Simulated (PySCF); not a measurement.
Constitutional and geometric isomers with formula H5BSi2. Gas-phase values, no solvent. One relaxed conformer stands for each flexible species; it need not be the lowest. Strings in code marks are SMILES.

Method: PBE0-D3(BJ)/def2-TZVP (PySCF 2.14.0). All candidates: neutral, multiplicity 1. 

```yaml
LUMO: -2.77 eV
HOMO–LUMO gap: 3.26 eV
HOMO: -6.03 eV
```

Question: Name which member has these values.
A. `[H]/B=[SiH]\[SiH3]`
B. `B[SiH]=[SiH2]`
C. `B1[SiH2][SiH2]1`

Answer: A, `[H]/B=[SiH]\[SiH3]`. The others give `B[SiH]=[SiH2]`: -2.90 eV, 3.43 eV, -6.33 eV; `B1[SiH2][SiH2]1`: -1.67 eV, 5.02 eV, -6.70 eV
